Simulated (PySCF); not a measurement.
Gas-phase reaction: CH₂Cl + C₃H₄ (allene) ⇌ CCl + 3 CH₂

Method: PySCF energies plus ideal-gas RRHO corrections (1 bar). † marks an energy on the PBE0/def2-TZVP geometry and frequencies; other levels use their own. MP2 freezes the core. Open shells (unrestricted): CH₂Cl (multiplicity 2), CCl (multiplicity 2), CH₂ (multiplicity 3); the rest are closed-shell singlets. Spin-orbit splitting is ignored; it lowers the true energy and changes the entropy of CCl. CH₂Cl: computed as isolated molecules; such fragments, hydroxides, amides, oligomers or adducts are transient or little studied in the gas. MP2 isn't extrapolated to the basis-set limit.

```csv
level,"ΔH°(298 K), kJ"
BLYP/def2-TZVP†,1291
MP2/def2-SVP†,?
PBE/def2-SVP,?
LDA/def2-TZVP†,1522
ωB97M-V/def2-TZVP†,1311
```

Q: Complete the blanks.

A: 
- MP2/def2-SVP†, ΔH°(298 K), kJ: 1272
- PBE/def2-SVP, ΔH°(298 K), kJ: 1346
